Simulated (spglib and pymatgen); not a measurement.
Te₄MoW structure problem

A powder of Te₄MoW is trigonal.

Simulated powder pattern, Fe Kα, λ = 1.93735 Å (kinematic, ideal powder, no thermal factors, no anomalous dispersion; the 18 strongest lines at most, above 1 %, up to 2θ = 90°):

```csv
2θ (°),I/Imax (%)
2.77,100
5.54,6.1
13.87,5.1
36.63,2.2
43.29,5.0
52.75,3.4
54.98,1.2
65.95,1.7
```

Task: Assign Miller indices and find the cell.

Result: Centring P, a = b = 3.5596 Å, c = 40.1078 Å, α = β = 90.00°, γ = 120.00°. Lines: 2.77° (0001), 5.54° (0002), 13.87° (0005), 36.63° (1 0 -1 0), 43.29° (0 1 -1 8)+(1 0 -1 8), 52.75° (1 0 -1 13)+(0 1 -1 13), 54.98° (0 1 -1 14)+(1 0 -1 14), 65.95° (1 1 -2 0). The structure behind the pattern has space group P-3m1 (No. 164); the lines alone need not fix it.

Structure: Materials Project mp-1030106, relaxed with DFT. Worked out with spglib and pymatgen to 0.01 Å.
